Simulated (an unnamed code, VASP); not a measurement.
# Cross-check of TlBiO3 between VASP and the unnamed code, part 2 of 2

Wanted: the spread between two codes on one cell, functional and k mesh. The cell is generated by rule, not measured, and may not be a known phase. The cell is taken from a series of runs on this material, whose earlier steps may have relaxed, scaled, displaced or heated it; both programs get it as it stands.

VASP 6.6.1 and the unnamed code.

So far: Set-up; the unnamed code: relaxation of cell and atoms, PBEsol.

### Step 3. VASP: relaxation of cell and atoms, PBEsol

Level of this step: PBEsol; plane waves and PAW (Tl_d, Bi_d, O); invented cell (VASP).

The same cell, functional, mesh and smearing now go to VASP, with its own data sets.

Lines of VASP's logs that name or quote its potential files are left out.

File INCAR:

```
SYSTEM = TlBiO3
PREC = Accurate
ENCUT = 600
EDIFF = 1E-07
NELM = 120
ISMEAR = 1
SIGMA = 0.2
LREAL = .FALSE.
ALGO = Normal
GGA = PS
NBANDS = 29
LORBIT = 11
LWAVE = .FALSE.
LCHARG = .FALSE.
ISIF = 3
IBRION = 2
NSW = 80
EDIFFG = -0.005
LASPH = .TRUE.
GGA_COMPAT = .FALSE.
NELMIN = 4
KPAR = 2
```

File POSCAR:

```
TlBiO3
1.0
    4.2417340000      0.0000000000      0.0000000000
    0.0000000000      4.2417340000      0.0000000000
    0.0000000000      0.0000000000      4.2417340000
Tl Bi O
1 1 3
Direct
    0.0000000000      0.0000000000      0.0000000000
    0.5000000000      0.5000000000      0.5000000000
    0.5000000000      0.5000000000      0.0000000000
    0.5000000000      0.0000000000      0.5000000000
    0.0000000000      0.5000000000      0.5000000000
```

File KPOINTS:

```
Automatic mesh
0
Gamma
8 8 8
0 0 0
```

Potentials, in the order of the species: Tl_d, Bi_d and O (PBE family, release 64).

Command:

```console
> mpirun -np 2 vasp_std
```

Numbers of over 12 decimals in the logs are rounded to 6 here.

Output:

```text
[banner, memory and clock lines left out]
running    2 mpi-ranks, on    1 nodes
 distrk:  each k-point on    1 cores,    2 groups
 distr:  one band on    1 cores,    1 groups

 POSCAR found type information on POSCAR TlBiO
 POSCAR found :  3 types and       5 ions
|                                                                             |
|               ----> ADVICE to this user running VASP <----                  |
|                                                                             |
|     You enforced a specific xc type in the INCAR file but a different       |
|     [... a line on the potential file left out ...]
|     I HOPE YOU KNOW WHAT YOU ARE DOING!                                     |
|                                                                             |

 LDA part: xc-table for (Slater+PW92), standard interpolation
 POSCAR, INCAR and KPOINTS ok, starting setup
 FFT: planning ... GRIDC
 FFT: planning ... GRID_SOFT
 FFT: planning ... GRID
 WAVECAR not read
 entering main loop
       N       E                     dE             d eps       ncg     rms          rms(c)
DAV:   1     0.500286360459E+03    0.50029E+03   -0.26467E+04  2030   0.199E+03
DAV:   2     0.243770704726E+02   -0.47591E+03   -0.45414E+03  2205   0.511E+02
DAV:   3    -0.282603319252E+02   -0.52637E+02   -0.51117E+02  2456   0.162E+02
DAV:   4    -0.303128794474E+02   -0.20525E+01   -0.20354E+01  2353   0.313E+01
DAV:   5    -0.303650799769E+02   -0.52201E-01   -0.52153E-01  2702   0.534E+00    0.118E+01
DAV:   6    -0.262911227307E+02    0.40740E+01   -0.16921E+01  2870   0.462E+01    0.491E+00
DAV:   7    -0.262702520317E+02    0.20871E-01   -0.15603E+00  2225   0.775E+00    0.279E+00
DAV:   8    -0.262334898104E+02    0.36762E-01   -0.33443E-01  2443   0.419E+00    0.868E-01
DAV:   9    -0.262163945546E+02    0.17095E-01   -0.65854E-02  2835   0.212E+00    0.115E-01
DAV:  10    -0.262170629391E+02   -0.66838E-03   -0.51849E-03  2246   0.457E-01    0.417E-02
DAV:  11    -0.262171140449E+02   -0.51106E-04   -0.17649E-04  2975   0.115E-01    0.171E-02
DAV:  12    -0.262171141857E+02   -0.14087E-06   -0.12373E-05  3023   0.386E-02    0.795E-03
DAV:  13    -0.262171130043E+02    0.11814E-05   -0.46328E-06  2973   0.193E-02    0.107E-03
DAV:  14    -0.262171129351E+02    0.69239E-07   -0.30144E-07  2248   0.379E-03
   1 F= -.26217113E+02 E0= -.26216399E+02  d E =-.262171E+02
 curvature:   0.00 expect dE= 0.000E+00 dE for cont linesearch  0.000E+00
 trial: gam= 0.00000 g(F)=  0.000E+00 g(S)=  0.255E-03 ort = 0.000E+00 (trialstep = 0.100E+01)
 search vector abs. value=  0.255E-03
 bond charge predicted
       N       E                     dE             d eps       ncg     rms          rms(c)
DAV:   1    -0.262202328368E+02   -0.31198E-02   -0.75546E-02  2532   0.322E+00    0.350E-01
DAV:   2    -0.262175767053E+02    0.26561E-02   -0.68265E-03  2511   0.802E-01    0.104E-01
DAV:   3    -0.262171984332E+02    0.37827E-03   -0.10318E-03  2635   0.456E-01    0.525E-02
DAV:   4    -0.262171712121E+02    0.27221E-04   -0.14738E-04  2888   0.147E-01    0.319E-02
DAV:   5    -0.262171685628E+02    0.26493E-05   -0.13417E-05  2537   0.254E-02    0.419E-03
DAV:   6    -0.262171677970E+02    0.76580E-06   -0.37102E-06  2753   0.249E-02    0.253E-03
DAV:   7    -0.262171674988E+02    0.29814E-06   -0.59031E-07  2432   0.761E-03    0.608E-04
DAV:   8    -0.262171675270E+02   -0.28172E-07   -0.35696E-08  1330   0.147E-03
   2 F= -.26217168E+02 E0= -.26216475E+02  d E =-.545919E-04
 trial-energy change:   -0.000055  1 .order   -0.000056   -0.000255    0.000144
 step:   0.6356(harm=  0.6390)  dis= 0.00000  next Energy=   -26.217194 (dE=-0.809E-04)
 bond charge predicted
       N       E                     dE             d eps       ncg     rms          rms(c)
DAV:   1    -0.262176000081E+02   -0.43251E-03   -0.10019E-02  2525   0.117E+00    0.128E-01
DAV:   2    -0.262172448121E+02    0.35520E-03   -0.90918E-04  2491   0.293E-01    0.381E-02
DAV:   3    -0.262171946489E+02    0.50163E-04   -0.13705E-04  2615   0.167E-01    0.190E-02
DAV:   4    -0.262171924026E+02    0.22463E-05   -0.19514E-05  2888   0.537E-02    0.115E-02
DAV:   5    -0.262171936226E+02   -0.12201E-05   -0.17889E-06  2497   0.926E-03    0.152E-03
DAV:   6    -0.262171937691E+02   -0.14652E-06   -0.48574E-07  2464   0.902E-03    0.916E-04
DAV:   7    -0.262171938477E+02   -0.78559E-07   -0.61246E-08  1205   0.272E-03
   3 F= -.26217194E+02 E0= -.26216493E+02  d E =-.809126E-04
 curvature:  -0.32 expect dE=-0.158E-08 dE for cont linesearch -0.158E-08
 trial: gam= 0.00000 g(F)=  0.333E-64 g(S)=  0.496E-08 ort =-0.113E-05 (trialstep = 0.927E+00)
 search vector abs. value=  0.506E-08
 reached required accuracy - stopping structural energy minimisation
```

Hardware: 2 MPI ranks of Intel Xeon Platinum 8488C (Sapphire Rapids), shared host.

From OUTCAR (step 3):

```text
ion  position               nearest neighbor table
   1  0.000  0.000  0.000-   3 3.00   4 3.00   5 3.00   4 3.00   5 3.00   3 3.00   5 3.00   5 3.00
                             3 3.00   4 3.00   4 3.00   3 3.00   2 3.67   2 3.67   2 3.67   2 3.67
   2  0.500  0.500  0.500-   3 2.12   4 2.12   5 2.12   3 2.12   4 2.12   5 2.12   1 3.67   1 3.67
                             1 3.67   1 3.67   1 3.67   1 3.67   1 3.67   1 3.67
   3  0.500  0.500  0.000-   2 2.12   2 2.12   1 3.00   1 3.00   1 3.00   1 3.00
   4  0.500  0.000  0.500-   2 2.12   2 2.12   1 3.00   1 3.00   1 3.00   1 3.00
   5  0.000  0.500  0.500-   2 2.12   2 2.12   1 3.00   1 3.00   1 3.00   1 3.00

  LATTYP: Found a simple cubic cell.
 ALAT       =     4.2417340000

 Subroutine GETGRP returns: Found 48 space group operations
 (whereof 48 operations were pure point group operations)

The static configuration has the point symmetry O_h .

 Found     35 irreducible k-points:

   k-points           NKPTS =     35   k-points in BZ     NKDIM =     35   number of bands    NBANDS=     29

   dimension x,y,z NGX =    36 NGY =   36 NGZ =   36
   dimension x,y,z NGXF=    72 NGYF=   72 NGZF=   72

   ENCUT  =  600.0 eV  44.10 Ry    6.64 a.u.   8.47  8.47  8.47*2*pi/ulx,y,z

   NELECT =      46.0000    total number of electrons

 k-points in reciprocal lattice and weights: Automatic mesh
   0.00000000  0.00000000  0.00000000       0.002
   0.12500000  0.00000000  0.00000000       0.012
   0.25000000  0.00000000  0.00000000       0.012
   0.37500000  0.00000000  0.00000000       0.012
   0.50000000  0.00000000  0.00000000       0.006
   0.12500000  0.12500000  0.00000000       0.023
   0.25000000  0.12500000  0.00000000       0.047
   0.37500000  0.12500000  0.00000000       0.047
   0.50000000  0.12500000  0.00000000       0.023
[...]
0.50000000  0.50000000  0.37500000       0.012
   0.50000000  0.50000000  0.50000000       0.002

 average (electrostatic) potential at core
       1 -82.2428       2-104.9259       3 -69.1501       4 -69.1501       5 -69.1501

 E-fermi :   4.8836

 k-point     1 :       0.0000    0.0000    0.0000
  band No.  band energies     occupation
    ...
     20       3.2287      2.00000
     21       3.2287      2.00000
     22       3.5481      2.00000
     23       3.5481      2.00000
     24       3.5481      2.00000
     25      12.7195      0.00000
     26      12.7195      0.00000
     27      12.7195      0.00000
     28      15.0020      0.00000
     29      15.0020      0.00000

 k-point     2 :       0.1250    0.0000    0.0000
  band No.  band energies     occupation
    ...
     20       3.2300      2.00000
     21       3.5343      2.00000
     22       3.5457      2.00000
     23       3.5457      2.00000
     24       3.6373      2.00000
     25      11.9191      0.00000
     26      12.5995      0.00000
     27      12.5995      0.00000
     28      15.1808      0.00000
     29      15.5714      0.00000

 k-point     3 :       0.2500    0.0000    0.0000
  band No.  band energies     occupation
    ...
     20       3.2122      2.00000
     21       3.5019      2.00000
     22       3.5565      2.00000
     23       3.5565      2.00000
     24       4.5300      2.03141
     25      10.5706      0.00000
     26      12.3101      0.00000
     27      12.3101      0.00000
     28      14.6356      0.00000
     29      14.9577      0.00000

  Total       -0.0004139     -0.0004139     -0.0004139      0.0000000      0.0000000     -0.0000000
  in kB       -0.0086742     -0.0086742     -0.0086742      0.0000000      0.0000000     -0.0000000
  external PRESSURE =      -0.0086742 kB  Pullay stress =       0.0000000 kB

  energy-cutoff  :      600.00
  volume of cell :       76.45
      direct lattice vectors                 reciprocal lattice vectors
     4.244177664 -0.000000000 -0.000000000     0.235616904 -0.000000000 -0.000000000
     0.000000000  4.244177664 -0.000000000     0.000000000  0.235616904 -0.000000000
     0.000000000  0.000000000  4.244177664     0.000000000  0.000000000  0.235616904

 POSITION                                       TOTAL-FORCE (eV/Angst)
 -----------------------------------------------------------------------------------
      0.00000      0.00000      0.00000        -0.000000      0.000000      0.000000
      2.12209      2.12209      2.12209         0.000000      0.000000      0.000000
      2.12209      2.12209     -0.00000        -0.000000      0.000000      0.000000
      2.12209     -0.00000      2.12209        -0.000000      0.000000      0.000000
      0.00000      2.12209      2.12209         0.000000      0.000000      0.000000
 -----------------------------------------------------------------------------------
    total drift:                                0.000000      0.000000      0.000000

  FREE ENERGIE OF THE ION-ELECTRON SYSTEM (eV)
  ---------------------------------------------------
  free  energy   TOTEN  =       -26.2171938477 eV

  energy  without entropy=      -26.2150915752  energy(sigma->0) =      -26.21649309

 reached required accuracy - stopping structural energy minimisation

 total charge
# of ion       s       p       d       tot
------------------------------------------
    1        1.232   0.152   9.685  11.069
    2        1.378   1.088  10.200  12.666
    3        1.574   3.360   0.000   4.934
    4        1.574   3.360   0.000   4.934
    5        1.574   3.360   0.000   4.934
--------------------------------------------------
tot          7.331  11.322  19.885  38.537

[... 3 further parts left out ...]
```

CONTCAR:

```
TlBiO3
   1.00000000000000
     4.2441776637229598   -0.0000000000000000   -0.0000000000000000
     0.0000000000000000    4.2441776637229598   -0.0000000000000000
     0.0000000000000000    0.0000000000000000    4.2441776637229598
  Tl              Bi              O
     1     1     3
Direct
     0.0000000000000000    0.0000000000000000    0.0000000000000000
     0.5000000000000000    0.5000000000000000    0.5000000000000000
     0.5000000000000000    0.5000000000000000    0.0000000000000000
     0.5000000000000000    0.0000000000000000    0.5000000000000000
     0.0000000000000000    0.5000000000000000    0.5000000000000000
```

### Step 4. Side by side

Known differences besides the potentials themselves: the cutoff is 420 eV in the unnamed code and 600 eV in VASP; the unnamed code makes its cores anew for this functional, VASP keeps those of its PBE data sets; the unnamed code adds a Pulay correction to the stress that steers its cell, VASP none. Total energies have different zeros and are not compared.

Both answers:

```tsv
quantity	unnamed code	VASP	difference
volume (Å³)	76.32	76.45	-0.17 %
edge a after relaxation, in the typed setting (Å)	4.242	4.244	-0.06 %
```

### Step 5. Summary of results

```yaml
difference_in_volume_relaxation_of_cell_and_atoms_pbesol: -0.17 %
```

What this shows: The difference in volume is -0.17 % (relaxation of cell and atoms, PBEsol), within the 1.2 % picked in this series as the mark of a large difference, as far as the stopping tolerances let one tell. How closely two codes agree says nothing of how well the functional describes the real material.

[Lines on the potential files, build, host, timing and source positions are cut from VASP's logs without a mark.]

[Logs are printed without paths, hosts, clocks, repeated set-up lines and the standing remarks that a program may print on its own settings, such as how far it seeks lower states.]

[Hosts, paths, dates, database ids (printed as entryN), source tags and the programs' standing remarks are cut or masked in the printed files.]

[VASP runs that did not converge can be left out without a line of their own.]
